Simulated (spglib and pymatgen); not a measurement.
Simulated powder pattern, Co Kα, λ = 1.79026 Å (kinematic, ideal powder, no thermal factors, no anomalous dispersion; the 14 strongest lines at most, above 1 %, up to 2θ = 90°):

```json
[
 {"2θ (°)": "25.39", "I/Imax (%)": "17"},
 {"2θ (°)": "28.56", "I/Imax (%)": "10"},
 {"2θ (°)": "40.70", "I/Imax (%)": "44"},
 {"2θ (°)": "42.66", "I/Imax (%)": "19"},
 {"2θ (°)": "46.57", "I/Imax (%)": "100"},
 {"2θ (°)": "47.77", "I/Imax (%)": "31"},
 {"2θ (°)": "48.52", "I/Imax (%)": "39"},
 {"2θ (°)": "48.70", "I/Imax (%)": "36"},
 {"2θ (°)": "49.38", "I/Imax (%)": "47"},
 {"2θ (°)": "52.14", "I/Imax (%)": "35"},
 {"2θ (°)": "77.34", "I/Imax (%)": "13"},
 {"2θ (°)": "80.89", "I/Imax (%)": "20"},
 {"2θ (°)": "82.17", "I/Imax (%)": "11"},
 {"2θ (°)": "88.13", "I/Imax (%)": "34"}
]
```

Problem. Pick the candidate that matches the pattern.
A) Nd2CuO4, C2/m (No. 12), a = 5.6355 Å, b = 5.6435 Å, c = 6.5237 Å, α = γ = 90.00°, β = 113.06°
B) Cu2PPd2, Ccc2 (No. 37), a = 6.8986 Å, b = 7.2020 Å, c = 5.4624 Å, α = β = γ = 90.00°
C) LaCuPd, P-62m (No. 189), a = b = 7.4185 Å, c = 4.0304 Å, α = β = 90.00°, γ = 120.00°
D) NdCu3Pd2, Imm2 (No. 44), a = 4.9219 Å, b = 5.4485 Å, c = 7.2569 Å, α = β = γ = 90.00°

Solution. D, NdCu3Pd2, Imm2 (No. 44), a = 4.9219 Å, b = 5.4485 Å, c = 7.2569 Å, α = β = γ = 90.00°

Other candidates: LaCuPd, DFT-relaxed, Materials Project mp-1205789; Cu2PPd2, DFT-relaxed, Materials Project mp-1001022; Nd2CuO4, DFT-relaxed, Materials Project mp-33916.

Coordinates from mp-1220182 of the Materials Project (computed, not measured). (spglib and pymatgen; tolerance 0.01 Å.)
